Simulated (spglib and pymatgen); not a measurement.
Space group Amm2 (No. 38); a = 8.3123 Å, b = 4.9999 Å, c = 8.3670 Å, α = 90.00°, β = 90.00°, γ = 90.00°

| atom | site | symmetry | x | y | z |
|---|---|---|---|---|---|
| Zr | 4c | .m. | 0.3164 | 0.0000 | 0.6699 |
| Zr | 4c | .m. | 0.1894 | 0.0000 | 0.3358 |
| Cr | 2b | mm2 | 0.5000 | 0.5000 | 0.6590 |
| Cr | 4d | m.. | 0.0000 | 0.2520 | 0.0861 |
| Cr | 2a | mm2 | 0.0000 | 0.0000 | 0.8299 |
| Co | 4c | .m. | 0.2566 | 0.0000 | 0.0060 |
| Co | 4e | m.. | 0.5000 | 0.2466 | 0.4080 |

**Question.** List the spots of the zero-order Laue zone for the beam along [111].

**Answer.** one of each Friedel pair, out to 0.79 1/Å (kinematic intensities, thin crystal, no double diffraction; above 0.5 % of the strongest):

```csv
hkl,g (1/Å),d (Å),I (%)
2 -1 -1,0.335,2.986,2.9
2 0 -2,0.339,2.948,2.1
0 2 -2,0.466,2.146,20
2 -2 0,0.467,2.142,100
2 1 -3,0.476,2.101,94
2 -3 1,0.657,1.521,1.0
2 2 -4,0.668,1.497,1.4
4 0 -4,0.678,1.474,2.4
0 3 -3,0.699,1.431,22
4 -3 -1,0.778,1.285,6.0
4 1 -5,0.793,1.261,4.8
```

The structure is the DFT-relaxed one (GGA, GGA+U or r2SCAN) of Materials Project entry mp-1215305. (spglib and pymatgen; tolerance 0.01 Å.)
